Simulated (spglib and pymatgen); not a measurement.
## ErAsSe in Pnma

```cif
data_As4Er4Se4
_chemical_formula_sum 'Er4 As4 Se4'
_space_group_name_H-M_alt 'Pnma'
_space_group_IT_number 62
_space_group_name_Hall '-P 2ac 2n'
_cell_length_a 17.32034
_cell_length_b 3.86767
_cell_length_c 3.90443
_cell_angle_alpha 90.000
_cell_angle_beta 90.000
_cell_angle_gamma 90.000
loop_
_atom_site_label
_atom_site_type_symbol
_atom_site_symmetry_multiplicity
_atom_site_Wyckoff_symbol
_atom_site_fract_x
_atom_site_fract_y
_atom_site_fract_z
_atom_site_occupancy
Er1 Er 4 c 0.13980 0.25000 0.76079 1
As1 As 4 c 0.00156 0.25000 0.28695 1
Se1 Se 4 c 0.18756 0.75000 0.25831 1
```

**Question.** How many optical modes are there at Γ, of which symmetry, and which show in IR and Raman spectra?

**Answer.** Point group mmm, 12 atoms in the primitive cell, 36 modes. Γ = 6Ag + 3B1g + 6B2g + 3B3g + 3Au + 6B1u + 3B2u + 6B3u. Acoustic: B1u + B2u + B3u. IR active: 5B1u + 2B2u + 5B3u. Raman active: 6Ag + 3B1g + 6B2g + 3B3g. Silent: 3Au. (Labels as in phonopy's character tables, standard setting.)

Coordinates from mp-1213048 of the Materials Project (computed, not measured). Analysis: spglib and pymatgen, 0.01 Å.
